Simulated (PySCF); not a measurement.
SMILES C[SiH](C)/C=C/[Si](F)(F)F, GFN2-xTB optimised geometry.

```
18

Si    -0.60    -0.77     0.00
F      0.99    -0.77     0.00
F     -0.97    -1.27    -1.46
F     -0.99     0.77     0.00
C     -1.38    -1.74     1.37
C     -2.22    -1.25     2.28
Si    -3.01    -2.27     3.67
C     -1.63    -3.06     4.71
C     -4.09    -3.63     2.88
H     -1.13    -2.80     1.43
H     -2.47    -0.19     2.23
H     -3.84    -1.37     4.49
H     -1.02    -3.73     4.12
H     -2.05    -3.64     5.54
H     -0.98    -2.31     5.14
H     -4.87    -3.20     2.26
H     -4.57    -4.24     3.63
H     -3.50    -4.28     2.24
```

Density from PBE0/def2-SVP run with PySCF at that geometry.

Minimum of the electron density along straight lines between bonded atoms, close to the bond critical point (lines longer than 1.1 times the sum of covalent radii, or with two minima, are not listed):

```tsv
bond	length / Å	ρ at the minimum / e bohr⁻³	∇²ρ there / e bohr⁻⁵	position (fraction from the first atom)
Si1–F2	1.590	0.125	1.19	0.42
Si1–F3	1.590	0.125	1.19	0.42
Si1–F4	1.588	0.126	1.20	0.42
Si1–C5	1.857	0.124	0.33	0.38
C5–C6	1.335	0.333	-0.86	0.50
C6–Si7	1.898	0.109	0.34	0.62
Si7–C8	1.903	0.111	0.31	0.38
Si7–C9	1.903	0.111	0.31	0.38
C5–H10	1.084	0.278	-1.03	0.63
C6–H11	1.083	0.281	-1.07	0.64
Si7–H12	1.472	0.116	0.31	0.49
C8–H13	1.087	0.271	-0.97	0.62
C8–H14	1.086	0.272	-0.97	0.62
C8–H15	1.086	0.272	-0.98	0.63
C9–H16	1.086	0.272	-0.98	0.63
C9–H17	1.086	0.272	-0.97	0.62
C9–H18	1.087	0.271	-0.97	0.62
```
